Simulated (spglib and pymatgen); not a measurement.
Cd3P2 structure problem

Space group P4₂/nmc, origin choice 1 (No. 137); a = b = 8.803 Å, c = 12.350 Å, α = β = γ = 90.00°

```tsv
atom	site	symmetry	x	y	z
Cd	8g	.m.	0.0000	0.2889	0.1177
Cd	8g	.m.	0.2431	0.0000	0.1502
Cd	8g	.m.	0.0000	0.2147	0.3995
P	4d	2mm.	0.5000	0.0000	0.2409
P	4c	2mm.	0.0000	0.0000	0.2578
P	8f	..2	0.2425	0.2425	0.0000
```

Compute the powder pattern for Fe Kα radiation (λ = 1.93735 Å).

Simulated powder pattern, Fe Kα, λ = 1.93735 Å (kinematic, ideal powder, no thermal factors, no anomalous dispersion; the 30 strongest lines at most, above 1 %, up to 2θ = 90°):

```csv
2θ (°),d (Å),I/Imax (%),hkl
22.10,5.055,5.6,(102)
27.02,4.146,10,(201)
29.93,3.751,21,(211)
30.11,3.729,13,(103)
31.36,3.584,14,(202)
33.93,3.319,38,(212)
36.27,3.112,82,(220)
36.57,3.087,34,(004)
37.59,3.006,54,(203)
39.67,2.855,12,(301)
39.81,2.845,25,(213)
42.88,2.650,28,(302)
47.83,2.389,12,(303)
52.23,2.201,57,(400)
52.46,2.192,100,(224)
65.44,1.792,18,(404)
66.12,1.776,12,(423)
67.53,1.743,5.4,(431)+(501)
67.82,1.736,4.9,(325)
69.80,1.693,16,(432)+(502)
72.53,1.638,19,(207)
73.42,1.620,8.2,(521)
73.51,1.619,5.7,(433)+(503)
73.98,1.610,5.1,(217)
75.62,1.580,17,(522)
77.00,1.556,14,(440)
79.23,1.519,5.6,(523)
85.02,1.434,4.8,(505)+(435)
88.21,1.392,6.7,(620)
88.39,1.390,5.2,(444)
```

Coordinates from mp-2441 of the Materials Project (computed, not measured). Worked out with spglib and pymatgen to 0.01 Å.
